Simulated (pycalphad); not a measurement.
Source of the numbers: pycalphad with the COST 507 light-alloy database (1999); pressure 1 atm. The data set is of 1999 and partly superseded. Amounts are mole fractions of atoms.

Problem. Give the equilibrium state of Al-0.21Sn-8.05Zn (at.%) at 780 K.

Solution. fcc, fraction 0.993, with 0.06 Sn, 7.9 Zn at.%; liquid, fraction 0.007, with 21.3 Sn, 32.2 Zn at.%.

Problem. Give the equilibrium state of Al-0.21Sn-8.05Zn (at.%) at 460 K.

Solution. fcc, fraction 0.967, with <0.01 Sn, 5.1 Zn at.%; hcp (Zn), fraction 0.031, with 0.04 Sn, 99.42 Zn at.%; bct (Sn), fraction 0.002, with 98.8 Sn, 0.58 Zn at.%.
